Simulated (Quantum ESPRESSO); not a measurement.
```xyz
4
Lattice="2.1982 1.2692 7.4508 -2.1982 1.2692 7.4508 0.0000 -2.5383 7.4508" Properties=species:S:1:pos:R:3 pbc="T T T"
Ca     0.0000     0.0000     5.1697
Ca     0.0000     0.0000    17.1828
As     0.0000     0.0000    11.1763
I      0.0000     0.0000     0.0000
```
The cell comes from the Materials Project (a computed structure). It is Ca2AsI in R-3m; whether this form has been observed was not checked. Stability against distortions was not tested.

A lattice sum over point charges, one formal value an element (Ca +2, As -3, I -1), with no Sternheimer factor, costs far less than a self-consistent run. Taken along the main axis of each site's self-consistent tensor, it gives:

```json
[
 {"site": "Ca (atoms 1, 2)", "V along that axis, point charges (a.u.)": "0.010"},
 {"site": "As (atom 3)", "V along that axis, point charges (a.u.)": "-0.005"},
 {"site": "I (atom 4)", "V along that axis, point charges (a.u.)": "0.002"}
]
```

How do the values of PBE PAW (JTH datasets; density from pw.x of a modified build of Quantum ESPRESSO, gradients reconstructed from it by a script) compare?


| site | Vzz, PAW (a.u.) | PAW over point charges |
|---|---|---|
| Ca | 0.172 | 17 |
| As | 0.240 | -47 |
| I | 0.340 | – |
Along that axis the sign differs on As.  Cores are frozen. Against all-electron runs on small test molecules, this scheme's |Vzz| missed by −8 % on As. Ca, I had no test against all-electron runs. Spin–orbit coupling is left out, a limit on I.
